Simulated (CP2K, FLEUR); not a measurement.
A CP2K input for a self-consistent single point of TiO (P1, 2 atoms in the cell) (DFT PBEsol, GPW, DZVP-MOLOPT-PBE-GTH basis, GTH-PBE potentials (POTENTIAL_UZH)):

```
&GLOBAL
  PROJECT tio
  RUN_TYPE ENERGY_FORCE
  PRINT_LEVEL MEDIUM
&END GLOBAL
&FORCE_EVAL
  METHOD Quickstep
  STRESS_TENSOR ANALYTICAL
  &DFT
    BASIS_SET_FILE_NAME BASIS_MOLOPT_UZH
    POTENTIAL_FILE_NAME POTENTIAL_UZH
    &QS
      METHOD GPW
      EPS_DEFAULT 1E-10
    &END QS
    &MGRID
      CUTOFF 600
      REL_CUTOFF 50
      NGRIDS 5
    &END MGRID
    &SCF
      SCF_GUESS ATOMIC
      EPS_SCF 1E-6
      MAX_SCF 100
      ADDED_MOS 4
      &DIAGONALIZATION
        ALGORITHM STANDARD
      &END DIAGONALIZATION
      &MIXING
        METHOD BROYDEN_MIXING
        ALPHA 0.3
        NBUFFER 12
        BETA 1.5
      &END MIXING
      &SMEAR ON
        METHOD FERMI_DIRAC
        ELECTRONIC_TEMPERATURE [K] 1160.45
      &END SMEAR
    &END SCF
    &KPOINTS
      SCHEME MONKHORST-PACK 11 11 10
      GAMMA_CENTERED T
    &END KPOINTS
    &XC
      &XC_FUNCTIONAL
        &PBE
          PARAMETRIZATION PBESOL
        &END PBE
      &END XC_FUNCTIONAL
    &END XC
    &PRINT
      &MO
        EIGENVALUES T
        OCCUPATION_NUMBERS T
        NDIGITS 8
        FILENAME mo
        &EACH
          QS_SCF 0
        &END EACH
        ADD_LAST NUMERIC
      &END MO
      &MULLIKEN ON
      &END MULLIKEN
    &END PRINT
  &END DFT
  &SUBSYS
    &CELL
      ABC 2.81016000 2.81016004 2.82385000
      ALPHA_BETA_GAMMA 90.00000000 90.00000000 119.99999948
      PERIODIC XYZ
    &END CELL
    &COORD
      SCALED
      Ti       0.67449000     0.34184600    -0.00746300
      O       -0.00782300    -0.00851300     0.50746300
    &END COORD
    &KIND Ti
      BASIS_SET DZVP-MOLOPT-PBE-GTH-q12
      POTENTIAL GTH-PBE-q12
    &END KIND
    &KIND O
      BASIS_SET DZVP-MOLOPT-PBE-GTH-q6
      POTENTIAL GTH-PBE-q6
    &END KIND
  &END SUBSYS
  &PRINT
    &FORCES ON
    &END FORCES
    &STRESS_TENSOR ON
    &END STRESS_TENSOR
  &END PRINT
&END FORCE_EVAL
```

Q: Give the FLEUR input for the same structure, mesh, smearing and functional.

A: This is the input that was run; spellings and numerical settings could be chosen otherwise.

Input of the input generator:

```
scf TiO
&input film=f /
1.0000000000 -0.0000000024 0.0000000000
-0.4999999979 0.8660254050 0.0000000000
0.0000000000 0.0000000000 1.0048715981
5.3104328223
1.0 1.0 1.0

2
22 0.6744900000 0.3418460000 -0.0074630000
8 -0.0078230000 -0.0085130000 0.5074630000

&comp jspins=1 /
&exco xctyp='PBEs' /
&kpt div1=11 div2=11 div3=10 gamma=t /
&end /
```

```xml
<?xml version="1.0" encoding="UTF-8" standalone="no"?>
<fleurInput fleurInputVersion="0.39">
   <comment>
      scf TiO                                                                                             
   </comment>
   <calculationSetup>
      <cutoffs Kmax="4.5" Gmax="15.8" GmaxXC="15.8" numbands="0"/>
      <scfLoop itmax="60" minDistance="0.00001" maxIterBroyd="99" imix="Anderson" alpha="0.05" precondParam="0.0" spinf="2.0"/>
      <coreElectrons ctail="T" frcor="F" kcrel="0" coretail_lmax="0"/>
      <xcFunctional name="PBEs" relativisticCorrections="F"/>
      <magnetism jspins="1"/>
      <soc l_soc="F" theta="0.0" phi="0.0" spav="F"/>
      <expertModes spex="0" secvar="F"/>
      <geometryOptimization l_f="T" forcealpha="1.0" forcemix="BFGS" epsdisp="0.00001" epsforce="0.00001"/>
      <ldaU l_linMix="F" mixParam="0.05" spinf="1.0"/>
   </calculationSetup>
   <cell>
      <bzIntegration valenceElectrons="18.0" mode="hist" fermiSmearingEnergy="0.00367493">
         <kPointListSelection listName="default-1"/>
         <!-- k-points included here -->
         <xi:include xmlns:xi="http://www.w3.org/2001/XInclude" href="kpts.xml"> </xi:include>
      </bzIntegration>
      <!-- symmetry operations included here -->
      <xi:include xmlns:xi="http://www.w3.org/2001/XInclude" href="sym.xml"> </xi:include>
      <bulkLattice scale="1.0">
         <bravaisMatrix>
            <row-1>    5.3104328223000001    -0.0000000127450388     0.0000000000000000</row-1>
            <row-2>   -2.6552163999980909     4.5989697356576507     0.0000000000000000</row-2>
            <row-3>    0.0000000000000000     0.0000000000000000     5.3363031167472945</row-3>
         </bravaisMatrix>
      </bulkLattice>
   </cell>
   <atomSpecies>
      <species name="Titanium (Ti)" element="Ti" atomicNumber="22">
         <mtSphere radius="2.36" gridPoints="813" logIncrement="0.015"/>
         <atomicCutoffs lmax="10" lnonsphr="8"/>
         <electronConfig flipSpins="F">
            <coreConfig>(1s1/2) (2s1/2) (2p1/2) (2p3/2)</coreConfig>
            <valenceConfig>(3s1/2) (3p1/2) (3p3/2) (4s1/2) (3d3/2) (3d5/2)</valenceConfig>
            <stateOccupation state="(3d3/2)" spinUp="0.4" spinDown="0.4"/>
            <stateOccupation state="(3d5/2)" spinUp="0.6" spinDown="0.6"/>
         </electronConfig>
         <energyParameters s="4" p="4" d="3" f="4"/>
         <lo type="SCLO" l="0" n="3" eDeriv="0"/>
         <lo type="SCLO" l="1" n="3" eDeriv="0"/>
      </species>
      <species name="Oxygen (O)" element="O" atomicNumber="8">
         <mtSphere radius="1.33" gridPoints="461" logIncrement="0.023"/>
         <atomicCutoffs lmax="6" lnonsphr="4"/>
         <electronConfig flipSpins="F">
            <coreConfig>(1s1/2)</coreConfig>
            <valenceConfig>(2s1/2) (2p1/2) (2p3/2)</valenceConfig>
            <stateOccupation state="(2p1/2)" spinUp="0.6666666666667" spinDown="0.6666666666667"/>
            <stateOccupation state="(2p3/2)" spinUp="1.3333333333333" spinDown="1.3333333333333"/>
         </electronConfig>
         <energyParameters s="2" p="2" d="3" f="4"/>
      </species>
   </atomSpecies>
   <atomGroups>
      <atomGroup species="Titanium (Ti)">
         <relPos label="                   1">-.3255100000 .3418460000 -.0074630000</relPos>
         <force calculate="T" relaxXYZ="TTT"/>
      </atomGroup>
      <atomGroup species="Oxygen (O)">
         <relPos label="                   2">-.0078230000 -.0085130000 -.4925370000</relPos>
         <force calculate="T" relaxXYZ="TTT"/>
      </atomGroup>
   </atomGroups>
   <output dos="F" band="F" slice="F">
      <checks vchk="F" cdinf="F"/>
      <bandDOS minEnergy="-.5*Htr" maxEnergy="0.5*Htr" sigma="0.015" storeEVData="T"/>
      <vacuumDOS vacdos="F" integ="F" star="F" nstars="0" locx1="0.0" locy1="0.0" locx2="0.0" locy2="0.0" nstm="0" tworkf="0.0"/>
      <unfoldingBand unfoldBand="F" supercellX="1" supercellY="1" supercellZ="1"/>
      <plotting iplot="0" polar="F">
         <plot TwoD="T" vec1="  1.0  0.0  0.0" vec2="  0.0  1.0  0.0" vec3="  0.0  0.0  1.0" zero="  0.0  0.0  0.0" file="plot"/>
      </plotting>
      <chargeDensitySlicing numkpt="0" minEigenval="0.0" maxEigenval="0.0" nnne="0" pallst="F"/>
      <specialOutput eonly="F"/>
      <magneticCircularDichroism mcd="F" energyLo="-10.0" energyUp="0.0"/>
   </output>
  <!-- We include the file relax.xml here to enable relaxations (see documentation) -->
  <xi:include xmlns:xi="http://www.w3.org/2001/XInclude" href="relax.xml"> <xi:fallback/> </xi:include>
</fleurInput>
```

Basis, cutoffs, solver keys and any potentials are the target program's own. This input uses DFT, PBEsol, all-electron FLAPW (FLEUR), scalar-relativistic valence.

The starting cell comes from a database of computed structures (which also holds hypothetical and non-ambient phases and stackings), without a prior relaxation at this level. Its atoms were displaced at random from the sites of space group no. 187.
